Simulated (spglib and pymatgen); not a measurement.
Space group Cmc2₁ (No. 36); a = 3.879 Å, b = 27.338 Å, c = 5.524 Å, α = β = γ = 90.00°

| atom | site | symmetry | x | y | z |
|---|---|---|---|---|---|
| Na | 4a | m.. | 0.0000 | 0.2165 | 0.9290 |
| Na | 4a | m.. | 0.0000 | 0.0537 | 0.3849 |
| W | 4a | m.. | 0.0000 | 0.6579 | 0.4052 |
| W | 4a | m.. | 0.0000 | 0.4472 | 0.3931 |
| O | 4a | m.. | 0.0000 | 0.3078 | 0.1808 |
| O | 4a | m.. | 0.0000 | 0.0468 | 0.8913 |
| O | 4a | m.. | 0.0000 | 0.7086 | 0.1956 |
| O | 4a | m.. | 0.0000 | 0.1459 | 0.3898 |
| O | 4a | m.. | 0.0000 | 0.6053 | 0.1046 |
| O | 4a | m.. | 0.0000 | 0.5080 | 0.1795 |
| O | 4a | m.. | 0.0000 | 0.4102 | 0.1048 |

### Question
Compute the powder pattern for Ag Kα radiation (λ = 0.560885 Å).

### Answer
Simulated powder pattern, Ag Kα, λ = 0.560885 Å (kinematic, ideal powder, no thermal factors, no anomalous dispersion; the 30 strongest lines at most, above 1 %, up to 2θ = 30°):

```tsv
2θ (°)	I/Imax (%)	hkl
2.35	42	(020)
7.49	100	(041)
8.38	68	(110)
9.15	46	(061)
9.41	15	(080)
10.21	12	(111)
10.74	25	(131)
11.66	28	(002)
11.73	89	(151)
11.78	19	(0 10 0)
13.47	22	(190)
14.37	15	(112)
15.00	8.9	(082)
16.60	32	(0 10 2)
16.63	22	(200)
17.52	18	(0 14 1)
17.85	35	(192)
18.15	12	(043)
18.26	22	(241)
18.41	13	(1 13 1)
19.01	14	(261)
20.30	24	(153)
20.36	14	(202)
20.43	9.7	(2 10 0)
20.44	22	(1 15 1)
23.58	22	(2 10 2)
24.25	14	(2 14 1)
24.71	9.6	(243)+(1 19 1)
26.43	10	(351)
27.13	11	(194)+(2 18 0)
```

Coordinates from mp-21896 of the Materials Project (computed, not measured). Worked out with spglib and pymatgen to 0.01 Å.
